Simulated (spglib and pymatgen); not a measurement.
# CoH2SeO4 in P2₁/c

Space group P2₁/c (No. 14); a = 4.8838 Å, b = 13.5040 Å, c = 7.3927 Å, α = γ = 90.00°, β = 129.29°

| atom | site | symmetry | x | y | z |
|---|---|---|---|---|---|
| Co | 4e | 1 | 0.2963 | 0.7665 | 0.1164 |
| H | 4e | 1 | 0.0590 | 0.3705 | 0.2872 |
| H | 4e | 1 | 0.2159 | 0.1109 | 0.0486 |
| Se | 4e | 1 | 0.1233 | 0.1055 | 0.3868 |
| O | 4e | 1 | 0.7627 | 0.1796 | 0.1669 |
| O | 4e | 1 | 0.2074 | 0.3236 | 0.1182 |
| O | 4e | 1 | 0.4499 | 0.1336 | 0.3741 |
| O | 4e | 1 | 0.0073 | 0.8862 | 0.1141 |

### Question
How many optical modes are there at Γ, of which symmetry, and which show in IR and Raman spectra?

### Answer
Point group 2/m, 32 atoms in the primitive cell, 96 modes. Γ = 24Ag + 24Bg + 24Au + 24Bu. Acoustic: Au + 2Bu. IR active: 23Au + 22Bu. Raman active: 24Ag + 24Bg. Silent: none. (Labels as in phonopy's character tables, standard setting.)

Structure: Materials Project mp-505469, relaxed with DFT. Worked out with spglib and pymatgen to 0.01 Å.
